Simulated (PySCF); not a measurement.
Gas-phase reaction: GeO + 3 HF → GeH2F2 + HOF

Computed with PySCF (xtb for GFN2) and rigid-rotor harmonic-oscillator thermochemistry at 1 bar. † marks an energy on the PBE0/def2-TZVP geometry and frequencies; other levels use their own. MP2 freezes the core. 6-31G* has spherical d functions here. All species are closed-shell singlets. B3LYP is the form with VWN-RPA correlation. Ge: all electrons, no relativistic terms. GeH2F2: computed as isolated molecules; such fragments, hydroxides, amides, oligomers or adducts are transient or little studied in the gas. MP2 isn't extrapolated to the basis-set limit; its ΔH°(298 K) is 188.0 kJ in def2-SVP and 222.1 kJ in def2-TZVPP. The harmonic model lacks anharmonicity and excited electronic states, which grow with temperature; levels with a mode under 35 cm⁻¹ are left out.

ΔH° and ΔS° at 298 K: B3LYP/6-31G* 63 kJ, -242 J/K; GFN2-xTB 72 kJ, -234 J/K; MP2/def2-SVP† 188 kJ, -241 J/K.

### Question
With the heat capacities included, give log10 K (1 bar) at 500, 1200, 1400, 1600, 2000 K from B3LYP/6-31G*, GFN2-xTB, MP2/def2-SVP†.

### Answer
```json
[
 {"T (K)": "500", "B3LYP/6-31G*": "-19.3", "GFN2-xTB": "-19.8", "MP2/def2-SVP†": "-32.3"},
 {"T (K)": "1200", "B3LYP/6-31G*": "-15.5", "GFN2-xTB": "-15.3", "MP2/def2-SVP†": "-20.9"},
 {"T (K)": "1400", "B3LYP/6-31G*": "-15.1", "GFN2-xTB": "-14.7", "MP2/def2-SVP†": "-19.7"},
 {"T (K)": "1600", "B3LYP/6-31G*": "-14.7", "GFN2-xTB": "-14.3", "MP2/def2-SVP†": "-18.8"},
 {"T (K)": "2000", "B3LYP/6-31G*": "-14.2", "GFN2-xTB": "-13.7", "MP2/def2-SVP†": "-17.4"}
]
```
